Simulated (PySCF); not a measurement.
Gas-phase reaction: 4 In(CH3)3 → 4 InH3 + 3 C4H8 (cis-2-butene)

Method: PySCF energies plus ideal-gas RRHO corrections (1 bar). † marks an energy on the PBE0/def2-TZVP geometry and frequencies; other levels use their own. CCSD(T) freezes the core. All species are closed-shell singlets. B3LYP is the form with VWN-RPA correlation. In: scalar-relativistic def2 core potential, no spin-orbit coupling. InH3: computed as isolated molecules; such fragments, hydroxides, amides, oligomers or adducts are transient or little studied in the gas. CCSD(T) isn't extrapolated to the basis-set limit.

CCSD(T)/def2-SVP† gives ΔH°(298 K) = 341 kJ.

Task: What do PBE0/def2-TZVP, B3LYP/def2-TZVP†, ωB97X-V/def2-TZVP† give?

Result: PBE0/def2-TZVP: 451 kJ; B3LYP/def2-TZVP†: 394 kJ; ωB97X-V/def2-TZVP†: 446 kJ. For scale, ΔH°(298 K) is 341 kJ at this level, 445 kJ at ωB97M-V/def2-TZVP†, and runs from 284 to 580 kJ over the 15 levels computed.
